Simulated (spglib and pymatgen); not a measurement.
Space group I4mm (No. 107); a = 4.306 Å, b = 4.306 Å, c = 9.937 Å, α = 90.00°, β = 90.00°, γ = 90.00°

```csv
atom,site,symmetry,x,y,z
Pr,2a,4mm,0.0000,0.0000,0.9981
Fe,2a,4mm,0.0000,0.0000,0.6650
Ge,2a,4mm,0.0000,0.0000,0.4387
Ge,4b,2mm.,0.0000,0.5000,0.2546
```

In the conventional cell, repeated periodically, the Pr atom at (0.0000, 0.0000, 0.9981) of the first cell is replaced by Sc; no atom relaxes.

Which space group has the crystal after this change?

Tetragonal, point group 4mm (order 8, from 8), Pearson symbol tP10. Sites in one of the equivalent settings:

Space group P4mm (No. 99); a = b = 4.3056 Å, c = 9.9365 Å, α = β = γ = 90.00°

```
atom  site  symmetry       x       y       z
----  ----  --------  ------  ------  ------
Pr      1b       4mm  0.5000  0.5000  0.4981
Fe      1b       4mm  0.5000  0.5000  0.1650
Ge      1a       4mm  0.0000  0.0000  0.4387
Ge      2c      2mm.  0.0000  0.5000  0.2546
Sc      1a       4mm  0.0000  0.0000  0.9981
Fe      1a       4mm  0.0000  0.0000  0.6650
Ge      1b       4mm  0.5000  0.5000  0.9387
Ge      2c      2mm.  0.0000  0.5000  0.7546
```

The structure is the DFT-relaxed one (GGA, GGA+U or r2SCAN) of Materials Project entry mp-1069147. Analysis: spglib and pymatgen, 0.01 Å.
